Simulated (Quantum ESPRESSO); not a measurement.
Br in BaIF: quadrupolar couplings

Host, cell and atoms relaxed with PBE and no dispersion term (field gradients by a PBE PAW density (pw.x of a modified build of Quantum ESPRESSO, JTH datasets) with the all-electron reconstruction of Petrilli and co-workers, 22.5 Ha, k-mesh 5×5×3 through Γ):

| site | site symmetry | Vzz (10²¹ V/m²) | η_Q | ∣C_Q∣ (MHz) |
|---|---|---|---|---|
| Ba (atoms 1, 2) | 4mm | 6.19 | 0.00 | 36.7 (¹³⁷Ba) |
| I (atoms 3, 4) | 4mm | -2.10 | 0.00 | 35.4 (¹²⁷I) |
| F (atoms 5, 6) | -4m2 | -0.64 | 0.00 | – |

Its cell: a = 4.673 Å, b = 4.673 Å, c = 8.350 Å, α = 90.00°, β = 90.00°, γ = 90.00°.

Changed cell (atom 3 is the new one; 22.5 Ha, k-mesh 5×5×3 through Γ):

```
CELL_PARAMETERS angstrom
      4.58992     0.00000     0.00000
      0.00000     4.58992     0.00000
      0.00000     0.00000     8.21797
ATOMIC_POSITIONS crystal
  Ba 0.00000 0.50000 0.81257
  Ba 0.50000 0.00000 0.16341
  Br 0.50000 0.00000 0.67323
  I  0.00000 0.50000 0.36000
  F  0.50000 0.50000 0.99540
  F  0.00000 0.00000 0.99540
```
The cell was made here from a computed Materials Project entry: one of 2 I replaced by Br, cell and atoms relaxed (PBE without dispersion, pw.x of Quantum ESPRESSO, symmetry kept). The parent is BaIF in P4/nmm; whether this form has been observed was not checked. The swapped cell is a model, not a known phase. Stability against distortions was not tested.

Quadrupole moments taken as inputs (sizes, barn, from the tables of PySCF and pymatgen): ¹³⁷Ba 0.245, ¹²⁷I 0.696, ⁷⁹Br 0.313.

Convention: |Vzz| is the largest principal value, η_Q = (Vxx − Vyy)/Vzz, |C_Q| = |eQVzz/h|. Cores are frozen. Against all-electron runs on small test molecules, this scheme's |Vzz| missed by −5 % on Br, −6 to +4 % (−29 % in KF) on F. Ba, I had no test against all-electron runs. Spin–orbit coupling is left out, a limit on Ba, I. The structure is static (0 K, no zero-point motion).

What do the sites of the changed cell show?


```json
[
 {"site": "Ba1 (atom 1)", "distance to atom 3 (Å)": "3.44", "Vzz (10²¹ V/m²)": "4.33", "η_Q": "0.00", "∣C_Q∣ (MHz)": "25.6"},
 {"site": "Ba2 (atom 2)", "distance to atom 3 (Å)": "4.03", "Vzz (10²¹ V/m²)": "5.81", "η_Q": "0.00", "∣C_Q∣ (MHz)": "34.4"},
 {"site": "Br (atom 3)", "distance to atom 3 (Å)": "–", "Vzz (10²¹ V/m²)": "-4.77", "η_Q": "0.00", "∣C_Q∣ (MHz)": "36.1"},
 {"site": "I (atom 4)", "distance to atom 3 (Å)": "4.14", "Vzz (10²¹ V/m²)": "0.61", "η_Q": "0.00", "∣C_Q∣ (MHz)": "10.2"},
 {"site": "F (atoms 5, 6)", "distance to atom 3 (Å)": "3.50", "Vzz (10²¹ V/m²)": "0.43", "η_Q": "0.61", "∣C_Q∣ (MHz)": "–"}
]
```
The swap repeats in every cell, so this is an ordered compound and not a dilute impurity.
